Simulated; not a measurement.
Space group P6₃/mmc (No. 194); a = 3.878 Å, b = 3.878 Å, c = 5.418 Å, α = 90.00°, β = 90.00°, γ = 120.00°

| atom | site | symmetry | x | y | z |
|---|---|---|---|---|---|
| Pt | 2a | -3m. | 0.0000 | 0.0000 | 0.0000 |
| Ge | 2c | -6m2 | 0.3333 | 0.6667 | 0.2500 |

Task: Describe the stacking of atomic layers parallel to (110) and the surface mesh of an ideal cut.

Result: Surface mesh 5.418 Å × 6.717 Å, angle 90.0°, area 36.39 Å². The stacking repeats (up to a lateral shift) every 1.939 Å. Layers (atoms within 0.1 Å grouped), per mesh:

```json
[
 {"layer": "1", "height (Å)": "0.00", "atoms": "Ge2 Pt2", "gap to next (Å)": "1.94"}
]
```

Relaxed structure: PBE, not spin-polarised, no dispersion term. These elements were put into this structure type; it need not be a real phase. Analysis: spglib and pymatgen, 0.01 Å.
